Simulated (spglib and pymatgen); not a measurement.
# RbMoIO₆: one structure

Space group Pna2₁ (No. 33); a = 7.847 Å, b = 10.465 Å, c = 7.499 Å, α = β = γ = 90.00°

| atom | site | symmetry | x | y | z |
|---|---|---|---|---|---|
| Rb | 4a | 1 | 0.4815 | 0.1184 | 0.3630 |
| Mo | 4a | 1 | 0.0079 | 0.9713 | 0.0945 |
| I | 4a | 1 | 0.2214 | 0.2409 | 0.9309 |
| O | 4a | 1 | 0.2788 | 0.3898 | 0.0476 |
| O | 4a | 1 | 0.1371 | 0.1595 | 0.1336 |
| O | 4a | 1 | 0.1316 | 0.1513 | 0.5319 |
| O | 4a | 1 | 0.2015 | 0.8909 | 0.1302 |
| O | 4a | 1 | 0.0623 | 0.0194 | 0.8385 |
| O | 4a | 1 | 0.0719 | 0.6571 | 0.4223 |

**Question.** List the spots of the zero-order Laue zone for the beam along [211].

**Answer.** one of each Friedel pair, out to 0.60 1/Å (kinematic intensities, thin crystal, no double diffraction; above 0.5 % of the strongest):

```tsv
hkl	g (1/Å)	d (Å)	I (%)
0 1 -1	0.164	6.096	29
1 -1 -1	0.208	4.814	0.6
1 -2 0	0.230	4.353	2.6
0 2 -2	0.328	3.048	100
1 -3 1	0.341	2.934	0.7
2 -3 -1	0.406	2.462	2.2
2 -2 -2	0.415	2.407	23
1 1 -3	0.431	2.322	6.3
2 -4 0	0.459	2.177	9.0
1 -4 2	0.483	2.070	4.5
2 -1 -3	0.484	2.067	21
0 3 -3	0.492	2.032	23
2 -5 1	0.558	1.793	31
1 2 -4	0.581	1.722	1.5
2 0 -4	0.591	1.692	70
3 -4 -2	0.603	1.659	1.3
```

The structure is the DFT-relaxed one (GGA, GGA+U or r2SCAN) of Materials Project entry mp-554787. By spglib and pymatgen, symprec 0.01 Å.
